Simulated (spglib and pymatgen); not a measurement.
Space group P6/mmm (No. 191); a = 5.671 Å, b = 5.671 Å, c = 9.162 Å, α = 90.00°, β = 90.00°, γ = 120.00°

```tsv
atom	site	symmetry	x	y	z
Er	1a	6/mmm	0.0000	0.0000	0.0000
Mn	6i	2mm	0.5000	0.5000	0.2467
Sn	2c	-6m2	0.3333	0.6667	0.0000
Sn	2d	-6m2	0.3333	0.6667	0.5000
Sn	2e	6mm	0.0000	0.0000	0.3345
```

All Er atoms are moved by 0.15 Å along [110], the rest is kept.

Q: Which space group has the crystal after this change?

A: Orthorhombic, point group mm2 (order 4, from 24), Pearson symbol oS26. (No energy is implied.) Sites in one of the equivalent settings:

Space group Amm2 (No. 38); a = 9.1624 Å, b = 9.8221 Å, c = 5.6708 Å, α = 90.00°, β = 90.00°, γ = 90.00°

```tsv
atom	site	symmetry	x	y	z
Er	2a	mm2	0.0000	0.0000	0.0265
Mn	8f	1	0.2467	0.2500	0.2500
Mn	4c	.m.	0.2467	0.0000	0.5000
Sn	4d	m..	0.0000	0.3333	0.0000
Sn	4e	m..	0.5000	0.1667	0.5000
Sn	4c	.m.	0.3345	0.0000	0.0000
```

Structure: Materials Project mp-1103936, relaxed with DFT. Worked out with spglib and pymatgen to 0.01 Å.
